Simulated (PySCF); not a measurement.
Gas-phase reaction: Ge₃H₈ + 2 HF + GeH₂F₂ ⇌ 4 GeH₃F

Method: PySCF energies plus ideal-gas RRHO corrections (1 bar). † marks an energy on the PBE0/def2-TZVP geometry and frequencies; other levels use their own. CCSD(T) freezes the core. 6-31G* has spherical d functions here. All species are closed-shell singlets. Ge: all electrons, no relativistic terms. GeH₂F₂: computed as isolated molecules; such fragments, hydroxides, amides, oligomers or adducts are transient or little studied in the gas. CCSD(T) isn't extrapolated to the basis-set limit. The harmonic model lacks anharmonicity and excited electronic states, which grow with temperature; levels with a mode under 35 cm⁻¹ are left out. Internal rotation in Ge₃H₈ is treated as a harmonic vibration of one conformer, which makes the entropy rough.

```
level               ΔE electronic, kJ  ΔH°(298 K), kJ  ΔS°(298 K), J/K  ΔG°(800 K), kJ
------------------  -----------------  --------------  ---------------  --------------
CCSD(T)/def2-SVP†                 -47             -56               -3             -45
HF/6-31G*                        -112            -120               -2            -110
PBE0/def2-TZVP                    -21             -30               -3             -19
r2SCAN/def2-TZVP†                 -36             -46               -3             -35
ωB97M-V/def2-TZVP†                -39             -49               -3             -38
```
ΔH° is lowest at HF/6-31G* and highest at PBE0/def2-TZVP. No reference value is set beside these.
